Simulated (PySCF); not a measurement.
Gas-phase reaction: 3 SiH₄ + 2 C₃H₈ + 2 (CH₃)₂Si ⇌ 5 ethylsilane

Method: PySCF energies plus ideal-gas RRHO corrections (1 bar). † marks an energy on the PBE0/def2-TZVP geometry and frequencies; other levels use their own. CCSD(T) freezes the core. 6-31G* has spherical d functions here. All species are closed-shell singlets. B3LYP is the form with VWN-RPA correlation. No R ln 2 is added for the mirror-image form of (CH₃)₂Si. (CH₃)₂Si: computed as isolated molecules; such fragments, hydroxides, amides, oligomers or adducts are transient or little studied in the gas. CCSD(T) isn't extrapolated to the basis-set limit; its ΔH°(298 K) is -338.9 kJ in def2-SVP and -344.3 kJ in def2-TZVPP. The harmonic model lacks anharmonicity and excited electronic states, which grow with temperature; levels with a mode under 35 cm⁻¹ are left out. Internal rotation in C₃H₈, (CH₃)₂Si, ethylsilane is treated as a harmonic vibration of one conformer, which makes the entropy rough.

ΔH° and ΔS° at 298 K: B3LYP/6-31G* -318 kJ, -260 J/K; B3LYP/def2-TZVP† -318 kJ, -254 J/K; CCSD(T)/def2-SVP† -339 kJ, -254 J/K.

Q: With the heat capacities included, give log10 K (1 bar) at 800, 1000, 1400, 1600, 2000 K from B3LYP/6-31G*, B3LYP/def2-TZVP†, CCSD(T)/def2-SVP†.

A: 
```
T (K)  B3LYP/6-31G*  B3LYP/def2-TZVP†  CCSD(T)/def2-SVP†
-----  ------------  ----------------  -----------------
800             7.4               7.6                9.0
1000            3.4               3.6                4.7
1400           -1.1              -0.8                0.0
1600           -2.4              -2.1               -1.4
2000           -4.2              -3.9               -3.4
```
